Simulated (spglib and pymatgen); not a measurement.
# Lu$_{5}$Zr$_{3}$(Ni$_{4}$As$_{3}$)$_{4}$ in P-62m

Space group P-62m (No. 189); a = 12.7306 Å, b = 12.7306 Å, c = 3.8830 Å, α = 90.00°, β = 90.00°, γ = 120.00°

```tsv
atom	site	symmetry	x	y	z
Lu	3g	m2m	0.8190	0.8190	0.5000
Lu	2c	-6..	0.3333	0.6667	0.0000
Zr	3f	m2m	0.0000	0.5624	0.0000
Ni	3g	m2m	0.2768	0.2768	0.5000
Ni	6j	m..	0.1911	0.3730	0.0000
Ni	6k	m..	0.1221	0.4821	0.5000
Ni	1a	-62m	0.0000	0.0000	0.0000
As	3f	m2m	0.1766	0.1766	0.0000
As	6k	m..	0.3083	0.4815	0.5000
As	3f	m2m	0.0000	0.3539	0.0000
```

### Question
Expand the sites to the full conventional cell.

### Answer
36 atoms, in fractional coordinates:

| atom | x | y | z |
|---|---|---|---|
| Lu | 0.0000 | 0.1810 | 0.5000 |
| Lu | 0.1810 | 0.0000 | 0.5000 |
| Lu | 0.8190 | 0.8190 | 0.5000 |
| Lu | 0.3333 | 0.6667 | 0.0000 |
| Lu | 0.6667 | 0.3333 | 0.0000 |
| Zr | 0.0000 | 0.5624 | 0.0000 |
| Zr | 0.4376 | 0.4376 | 0.0000 |
| Zr | 0.5624 | 0.0000 | 0.0000 |
| Ni | 0.0000 | 0.7232 | 0.5000 |
| Ni | 0.2768 | 0.2768 | 0.5000 |
| Ni | 0.7232 | 0.0000 | 0.5000 |
| Ni | 0.1819 | 0.8089 | 0.0000 |
| Ni | 0.1911 | 0.3730 | 0.0000 |
| Ni | 0.3730 | 0.1911 | 0.0000 |
| Ni | 0.6270 | 0.8181 | 0.0000 |
| Ni | 0.8089 | 0.1819 | 0.0000 |
| Ni | 0.8181 | 0.6270 | 0.0000 |
| Ni | 0.1221 | 0.4821 | 0.5000 |
| Ni | 0.3600 | 0.8779 | 0.5000 |
| Ni | 0.4821 | 0.1221 | 0.5000 |
| Ni | 0.5179 | 0.6400 | 0.5000 |
| Ni | 0.6400 | 0.5179 | 0.5000 |
| Ni | 0.8779 | 0.3600 | 0.5000 |
| Ni | 0.0000 | 0.0000 | 0.0000 |
| As | 0.0000 | 0.8234 | 0.0000 |
| As | 0.1766 | 0.1766 | 0.0000 |
| As | 0.8234 | 0.0000 | 0.0000 |
| As | 0.1732 | 0.6917 | 0.5000 |
| As | 0.3083 | 0.4815 | 0.5000 |
| As | 0.4815 | 0.3083 | 0.5000 |
| As | 0.5185 | 0.8268 | 0.5000 |
| As | 0.6917 | 0.1732 | 0.5000 |
| As | 0.8268 | 0.5185 | 0.5000 |
| As | 0.0000 | 0.3539 | 0.0000 |
| As | 0.3539 | 0.0000 | 0.0000 |
| As | 0.6461 | 0.6461 | 0.0000 |

Structure: Materials Project mp-1196994, relaxed with DFT. (spglib and pymatgen; tolerance 0.01 Å.)
